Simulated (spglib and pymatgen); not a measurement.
Space group I4/mmm (No. 139); a = b = 3.9051 Å, c = 10.0000 Å, α = β = γ = 90.00°

```tsv
atom	site	symmetry	x	y	z
Er	2a	4/mmm	0.0000	0.0000	0.0000
Co	4d	-4m2	0.0000	0.5000	0.2500
Ge	4e	4mm	0.0000	0.0000	0.3726
```

### Question
Describe the stacking of atomic layers parallel to (100) and the surface mesh of an ideal cut.

### Answer
Surface mesh 3.905 Å × 10.000 Å, angle 90.0°, area 39.05 Å². The stacking repeats (up to a lateral shift) every 1.953 Å. Layers (atoms within 0.1 Å grouped), per mesh:

```csv
layer,height (Å),atoms,gap to next (Å)
1,0.00,Co2 Er Ge2,1.95
```

Coordinates from mp-5497 of the Materials Project (computed, not measured). By spglib and pymatgen, symprec 0.01 Å.
